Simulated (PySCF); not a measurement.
Gas-phase reaction: 2 AlCl2 + 2 HCl → 2 AlHCl2 + Cl2

Method: PySCF energies plus ideal-gas RRHO corrections (1 bar). † marks an energy on the PBE0/def2-TZVP geometry and frequencies; other levels use their own. MP2 freezes the core. 6-31G* has spherical d functions here. Open shells (unrestricted): AlCl2 (multiplicity 2); the rest are closed-shell singlets. AlHCl2: computed as isolated molecules; such fragments, hydroxides, amides, oligomers or adducts are transient or little studied in the gas. MP2 isn't extrapolated to the basis-set limit.

MP2/def2-TZVPP† gives ΔH°(298 K) = -63 kJ.

Q: What do ωB97M-V/def2-TZVP†, MP2/def2-SVP†, HF/6-31G* give?

A: ωB97M-V/def2-TZVP†: -103 kJ; MP2/def2-SVP†: -54 kJ; HF/6-31G*: -8 kJ. For scale, ΔH°(298 K) is -63 kJ at this level, -103 kJ at ωB97M-V/def2-TZVP†, and runs from -291 to -7 kJ over the 20 levels computed.
